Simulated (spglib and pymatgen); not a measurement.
## SbPb: a form to analyse

```
CELL_PARAMETERS angstrom
      2.07582    -2.68033     0.00000
      2.07582     2.68033     0.00000
      0.00000     0.00000     5.45348
ATOMIC_POSITIONS crystal
  Sb 0.50000 0.50000 0.50000
  Pb 0.00000 0.00000 0.00000
```

Problem. Convert this structure to an XYZ file.

Solution. 
```xyz
2
Lattice="2.0758 -2.6803 0.0000 2.0758 2.6803 0.0000 0.0000 0.0000 5.4535" Properties=species:S:1:pos:R:3 pbc="T T T"
Sb     2.0758     0.0000     2.7267
Pb     0.0000     0.0000     0.0000
```

Structure: Materials Project mp-1219460, relaxed with DFT. (spglib and pymatgen; tolerance 0.01 Å.)
